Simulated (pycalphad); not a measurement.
Computed with pycalphad from the COST 507 light-alloy database (1999), at 1 atm. The data set is of 1999 and partly superseded.

Sn-0.76Zn (at.%): equilibrium cooling sequence

```
T (K)     phases above     phases below
-----  ---------------  ---------------
502.9           LIQUID  BCT_A5 + LIQUID
471.7  BCT_A5 + LIQUID  BCT_A5 + HCP_ZN
```

Changes were sought between steps of 10 K, so a narrower field can be missed.

HCP_ZN is hcp (Zn); BCT_A5 is bct (Sn).
